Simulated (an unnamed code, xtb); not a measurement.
One start, two levels: [C4]+, start arrangement: zigzag chain.

```xyz
4

C     -0.5983    -1.5933    -1.1211
C     -0.2264    -0.1549    -0.7190
C      0.2264     0.1549     0.7190
C      0.5983     1.5933     1.1211
```
Charge +1, spin multiplicity 2.

With GFN2-xTB in xtb 6.7.1 the first stationary point (minimum) lies 5.39 eV below the start; the network of the start is kept, and the end is a linear chain C–C–C–C; point group D∞h.

What does PBE-D3(BJ)/def2-TZVP, unrestricted (unnamed code) give from the same start?

The same connectivity: the first stationary point (minimum) lies 2.63 eV below the start; the network of the start is kept, and the end is a linear chain C–C–C–C; point group D∞h.
Bond lengths (Å): C1–C2 1.346, C2–C3 1.279, C3–C4 1.346; angles (°): C1–C2–C3 179.0, C2–C3–C4 178.9. The multiplicity was held at 2; other spin states were not compared, and one may lie lower.
GFN2-xTB: This xTB method has no spin polarisation; the multiplicity only sets the occupations.
PBE-D3(BJ): Another start of this set ends 0.164 eV lower at this level (planar, 5 bonds (2 C with 2 neighbours, 2 C with 3 neighbours); D2h).
PBE-D3(BJ): This linear structure has bending modes that are not degenerate, as happens for one component of a Π or Δ state; one real determinant describes such a state only in part.
PBE-D3(BJ): <S²> is 1.49 against 0.75 for a pure state, so the energy is that of a mixture of spin states. Bonds are judged by distance (1.2 times the sum of covalent radii, 1.32 for bridging hydrogen, 1.5 where pieces are held stiffly; atoms across a flat four-ring of two O, N, S or halogen bridges, and doubly bridged s-block atoms, are not joined).
